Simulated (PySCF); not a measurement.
Gas-phase reaction: 2 SiH + 3 Si2H6 = 4 Si2H5

Method: PySCF energies plus ideal-gas RRHO corrections (1 bar). † marks an energy on the PBE0/def2-TZVP geometry and frequencies; other levels use their own. MP2 and CCSD(T) freeze the core. Open shells (unrestricted): SiH (multiplicity 2), Si2H5 (multiplicity 2); the rest are closed-shell singlets. Spin-orbit splitting is ignored; it lowers the true energy and changes the entropy of SiH. B3LYP is the form with VWN-RPA correlation. Si2H5: computed as isolated molecules; such fragments, hydroxides, amides, oligomers or adducts are transient or little studied in the gas. MP2 isn't extrapolated to the basis-set limit. CCSD(T) isn't extrapolated to the basis-set limit.

```json
[
 {"level": "B3LYP/def2-TZVP†", "ΔH°(298 K), kJ": "[?]"},
 {"level": "BLYP/def2-TZVP†", "ΔH°(298 K), kJ": "-46"},
 {"level": "CCSD(T)/def2-SVP†", "ΔH°(298 K), kJ": "-39"},
 {"level": "HF/def2-TZVP†", "ΔH°(298 K), kJ": "-75"},
 {"level": "M06-2X/def2-TZVP†", "ΔH°(298 K), kJ": "-75"},
 {"level": "MP2/def2-TZVPP†", "ΔH°(298 K), kJ": "-74"},
 {"level": "PBE/def2-SVP", "ΔH°(298 K), kJ": "[?]"},
 {"level": "PBE0/def2-TZVP", "ΔH°(298 K), kJ": "[?]"},
 {"level": "r2SCAN/def2-TZVP†", "ΔH°(298 K), kJ": "-137"},
 {"level": "LDA/def2-TZVP†", "ΔH°(298 K), kJ": "[?]"},
 {"level": "ωB97X-V/def2-TZVP†", "ΔH°(298 K), kJ": "-62"}
]
```

Q: Fill in the missing entries.

A: 
- B3LYP/def2-TZVP†, ΔH°(298 K), kJ: -52
- PBE/def2-SVP, ΔH°(298 K), kJ: -101
- PBE0/def2-TZVP, ΔH°(298 K), kJ: -104
- LDA/def2-TZVP†, ΔH°(298 K), kJ: -121
